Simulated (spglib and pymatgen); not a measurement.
**Ho3GaS6: a form to analyse**

An unreduced description of a crystal follows.

```cif
data_Ga2Ho6S12
_chemical_formula_sum 'Ga2 Ho6 S12'
_space_group_name_H-M_alt 'P 1'
_space_group_IT_number 1
_cell_length_a 6.41692
_cell_length_b 14.68300
_cell_length_c 10.62870
_cell_angle_alpha 107.154
_cell_angle_beta 52.862
_cell_angle_gamma 64.085
loop_
_space_group_symop_operation_xyz
  'x, y, z'
loop_
_atom_site_label
_atom_site_type_symbol
_atom_site_fract_x
_atom_site_fract_y
_atom_site_fract_z
_atom_site_occupancy
Ga1 Ga 0.40809 0.18740 0.30531 1
Ga2 Ga 0.31025 0.78524 0.30531 1
Ho1 Ho 0.22787 0.70183 0.93511 1
Ho2 Ho 0.11727 0.07203 0.67551 1
Ho3 Ho 0.52909 0.90061 0.93511 1
Ho4 Ho 0.58141 0.38848 0.30531 1
Ho5 Ho 0.88573 0.58416 0.30531 1
Ho6 Ho 0.41849 0.27081 0.67551 1
S1 S 0.73442 0.35444 0.98013 1
S2 S 0.05321 0.55301 0.97393 1
S3 S 0.04099 0.20342 0.30531 1
S4 S 0.75888 0.67962 0.63049 1
S5 S 0.05907 0.88439 0.63669 1
S6 S 0.02383 0.41963 0.63669 1
S7 S 0.29584 0.29302 0.98013 1
S8 S 0.71359 0.02697 0.30531 1
S9 S 0.97519 0.76922 0.30531 1
S10 S 0.01797 0.08825 0.97393 1
S11 S 0.32030 0.61820 0.63049 1
S12 S 0.29489 0.94567 0.30531 1
```

Q: What is the symmetry of this crystal? Give space group, standard cell and sites.

A: Orthorhombic, point group mm2, Pearson symbol oS40; the primitive cell holds 20 atoms. Sites, in one of the equivalent choices of origin:

Space group Cmc2₁ (No. 36); a = 10.619 Å, b = 13.207 Å, c = 6.417 Å, α = β = γ = 90.00°

| atom | site | symmetry | x | y | z |
|---|---|---|---|---|---|
| Ho | 8b | 1 | 0.3149 | 0.4006 | 0.2736 |
| Ho | 4a | m.. | 0.0000 | 0.5978 | 0.3632 |
| Ga | 4a | m.. | 0.0000 | 0.2011 | 0.2377 |
| S | 8b | 1 | 0.1657 | 0.2676 | 0.0583 |
| S | 8b | 1 | 0.3374 | 0.0307 | 0.0695 |
| S | 4a | m.. | 0.0000 | 0.2171 | 0.5887 |
| S | 4a | m.. | 0.0000 | 0.0406 | 0.0926 |

Coordinates from mp-1189051 of the Materials Project (computed, not measured). (spglib and pymatgen; tolerance 0.01 Å.)
